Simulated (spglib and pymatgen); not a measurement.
## Li(TiTe₂)₅: a form to analyse

```
CELL_PARAMETERS angstrom
      6.62770     0.00000     0.00000
     -0.01980     7.99012     0.00000
     -3.29258    -3.41767     8.40144
ATOMIC_POSITIONS crystal
  Li 0.00000 0.50000 0.00000
  Ti 0.30569 0.60113 0.59998
  Ti 0.69431 0.39887 0.40002
  Ti 0.50000 0.00000 0.00000
  Ti 0.09672 0.20236 0.20277
  Ti 0.90328 0.79764 0.79723
  Te 0.38730 0.34418 0.10341
  Te 0.61270 0.65582 0.89659
  Te 0.18732 0.94474 0.70355
  Te 0.81268 0.05526 0.29645
  Te 0.98392 0.54803 0.30765
  Te 0.01608 0.45197 0.69235
  Te 0.78366 0.14065 0.90104
  Te 0.21634 0.85935 0.09896
  Te 0.58756 0.74573 0.50319
  Te 0.41244 0.25427 0.49681
```

Question: Compute the reciprocal basis b1, b2, b3 (a_i·b_j = 2π δ_ij).

Answer: rows in 1/Å:
```
0.9480  0.0023  0.3725
0.0000  0.7864  0.3199
0.0000  0.0000  0.7479
```

Zone volume 0.5575 Å⁻³.

Question: How many irreducible k-points remain of a Γ-centred 4×3×3 mesh, with time reversal?

Answer: 19 of 36.

Coordinates from mp-1222772 of the Materials Project (computed, not measured). (spglib and pymatgen; tolerance 0.01 Å.)
